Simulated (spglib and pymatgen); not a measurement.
A powder of CeB$_{2}$Ru$_{3}$ is hexagonal.

Simulated powder pattern, Mo Kα, λ = 0.71073 Å (kinematic, ideal powder, no thermal factors, no anomalous dispersion; the 18 strongest lines at most, above 1 %, up to 2θ = 45°):

```json
[
 {"2θ (°)": "13.63", "I/Imax (%)": "7.8"},
 {"2θ (°)": "16.10", "I/Imax (%)": "66"},
 {"2θ (°)": "17.10", "I/Imax (%)": "100"},
 {"2θ (°)": "20.17", "I/Imax (%)": "43"},
 {"2θ (°)": "21.93", "I/Imax (%)": "17"},
 {"2θ (°)": "26.56", "I/Imax (%)": "32"},
 {"2θ (°)": "27.45", "I/Imax (%)": "9.3"},
 {"2θ (°)": "29.27", "I/Imax (%)": "14"},
 {"2θ (°)": "29.85", "I/Imax (%)": "22"},
 {"2θ (°)": "32.53", "I/Imax (%)": "30"},
 {"2θ (°)": "34.10", "I/Imax (%)": "15"},
 {"2θ (°)": "34.60", "I/Imax (%)": "12"},
 {"2θ (°)": "40.38", "I/Imax (%)": "8.5"},
 {"2θ (°)": "41.00", "I/Imax (%)": "15"},
 {"2θ (°)": "42.30", "I/Imax (%)": "8.6"},
 {"2θ (°)": "42.65", "I/Imax (%)": "3.5"},
 {"2θ (°)": "44.49", "I/Imax (%)": "3.6"},
 {"2θ (°)": "44.73", "I/Imax (%)": "11"}
]
```

Index the lines and give the lattice centring and cell parameters.

Centring P, a = b = 5.5188 Å, c = 2.9951 Å, α = β = 90.00°, γ = 120.00°. Lines: 13.63° (0001), 16.10° (1 0 -1 1), 17.10° (2 0 -2 0), 20.17° (1 1 -2 1), 21.93° (2 0 -2 1), 26.56° (2 1 -3 1), 27.45° (0002), 29.27° (3 0 -3 1), 29.85° (2 2 -4 0), 32.53° (2 0 -2 2), 34.10° (3 1 -4 1), 34.60° (4 0 -4 0), 40.38° (3 2 -5 1), 41.00° (2 2 -4 2), 42.30° (4 1 -5 1), 42.65° (1 0 -1 3), 44.49° (1 1 -2 3), 44.73° (4 0 -4 2). The structure behind the pattern has space group P6/mmm (No. 191); the lines alone need not fix it.

Structure: Materials Project mp-5940, relaxed with DFT. Worked out with spglib and pymatgen to 0.01 Å.
